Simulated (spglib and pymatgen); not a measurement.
Simulated powder pattern, Cu Kα1, λ = 1.54056 Å (kinematic, ideal powder, no thermal factors, no anomalous dispersion; the 14 strongest lines at most, above 1 %, up to 2θ = 90°):

```tsv
2θ (°)	I/Imax (%)
27.45	25
29.19	24
32.07	23
33.98	21
36.21	33
36.38	64
37.56	45
39.88	77
40.25	28
41.37	100
45.74	34
51.59	57
52.89	21
54.48	19
```

Problem. To which candidate does the pattern belong?
A. EuCo8P5, Pmmn, origin choice 1 (No. 59), a = 3.5400 Å, b = 10.4157 Å, c = 9.1692 Å, α = β = γ = 90.00°
B. Ce2Co12P7, P-6 (No. 174), a = b = 9.0197 Å, c = 3.6328 Å, α = β = 90.00°, γ = 120.00°
C. Lu2Co12P7, P-6 (No. 174), a = b = 8.9624 Å, c = 3.5612 Å, α = β = 90.00°, γ = 120.00°
D. EuPSe3, P2₁/c (No. 14), a = 6.9920 Å, b = 7.8026 Å, c = 11.8231 Å, α = γ = 90.00°, β = 124.57°

Solution. A, EuCo8P5, Pmmn, origin choice 1 (No. 59), a = 3.5400 Å, b = 10.4157 Å, c = 9.1692 Å, α = β = γ = 90.00°

Other candidates: EuPSe3, DFT-relaxed, Materials Project mp-20742; Ce2Co12P7, DFT-relaxed, Materials Project mp-1191328; Lu2Co12P7, DFT-relaxed, Materials Project mp-1191153.

Structure: Materials Project mp-583224, relaxed with DFT. Analysis: spglib and pymatgen, 0.01 Å.
